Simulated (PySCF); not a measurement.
Gas-phase reaction: 2 BH2F + F2 ⇌ 2 BHF2 + H2

Energies from PySCF, thermal terms from the rigid-rotor harmonic-oscillator model, ideal gas at 1 bar. † marks an energy on the PBE0/def2-TZVP geometry and frequencies; other levels use their own. MP2 freezes the core. 6-31G* has spherical d functions here. All species are closed-shell singlets. B3LYP is the form with VWN-RPA correlation. BH2F: computed as isolated molecules; such fragments, hydroxides, amides, oligomers or adducts are transient or little studied in the gas. MP2 isn't extrapolated to the basis-set limit; its ΔH°(298 K) is -887.3 kJ in def2-SVP and -883.8 kJ in def2-TZVPP. The harmonic model lacks anharmonicity and excited electronic states, which grow with temperature; levels with a mode under 35 cm⁻¹ are left out.

| level | ΔE electronic, kJ | ΔH°(298 K), kJ | ΔS°(298 K), J/K | ΔG°(1000 K), kJ |
|---|---|---|---|---|
| B3LYP/6-31G* | -825 | -828 | -28 | -805 |
| BLYP/def2-TZVP† | -808 | -812 | -28 | -789 |
| HF/def2-TZVP† | -885 | -888 | -28 | -865 |
| MP2/def2-SVP† | -884 | -887 | -28 | -864 |
| MP2/def2-TZVPP† | -881 | -884 | -28 | -861 |
| PBE0/def2-QZVP† | -841 | -844 | -28 | -822 |
| ωB97X-V/def2-TZVP† | -833 | -836 | -28 | -813 |
ΔH° is lowest at HF/def2-TZVP† and highest at BLYP/def2-TZVP†. No reference value is set beside these.
